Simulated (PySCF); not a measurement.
Homolysis of single bonds, series Al NH2-H. All species are isolated molecules in the gas phase. Strings in code marks are SMILES.

Computed with TPSSh-D3(BJ)/def2-TZVP // B3LYP-D3(BJ)/def2-TZVP run with PySCF 2.14.0. All candidates: neutral, multiplicity 2. 

```json
{
 "dipole_moment": "0.87 D",
 "highest_occupied_spin_orbital": "-4.97 eV"
}
```

Say which member has these values.
(A) `[NH2][AlH]`
(B) `[NH2][Al][NH2]`
(C) `[AlH2]`
(D) `[NH2]`

B, `[NH2][Al][NH2]`. The others give `[AlH2]`: 0.42 D, -5.17 eV; `[NH2][AlH]`: 1.23 D, -5.04 eV; `[NH2]`: 1.92 D, -7.83 eV
